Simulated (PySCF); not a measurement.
Ligand exchange on a metal centre used in film growth or etching (W F-CH3). Isolated molecules, 0 K electronic values unless said otherwise. One relaxed conformer stands for each flexible species; it need not be the lowest.

Quantity: redistribution energy (mixed species minus the weighted end members), in kcal/mol.

Level 1: PBE-D3(BJ)/def2-TZVP // r2SCAN-D4/def2-SVP (PySCF)
Level 2: BP86/6-31G* (LANL2DZ on W) // r2SCAN-D4/def2-SVP (PySCF)
Level 3: PBE/6-31G* (LANL2DZ on W) // r2SCAN-D4/def2-SVP (PySCF)
Level 4: frozen-core MP2/6-31G* (LANL2DZ on W) // r2SCAN-D4/def2-SVP (PySCF)

| species | level 2 | level 3 | level 4 |
|---|---|---|---|
| 3 of 6 F replaced by CH3: [W(F)3(CH3)3] | -6.00 | -6.21 | 0.88 |
| 5 of 6 F replaced by CH3: [W(F)(CH3)5] | -5.56 | -5.66 | -3.39 |
| 1 of 6 F replaced by CH3: [W(F)5(CH3)] | 4.68 | 4.21 | 12.4 |
| 4 of 6 F replaced by CH3: [W(F)2(CH3)4] | -6.14 | -6.37 | -1.78 |
| 2 of 6 F replaced by CH3: [W(F)4(CH3)2] | -4.95 | -5.12 | 4.19 |

Q: What does level 1 give for each?

A: 
- 3 of 6 F replaced by CH3: [W(F)3(CH3)3]: -2.95
- 5 of 6 F replaced by CH3: [W(F)(CH3)5]: -3.69
- 1 of 6 F replaced by CH3: [W(F)5(CH3)]: 5.84
- 4 of 6 F replaced by CH3: [W(F)2(CH3)4]: -3.60
- 2 of 6 F replaced by CH3: [W(F)4(CH3)2]: -2.48
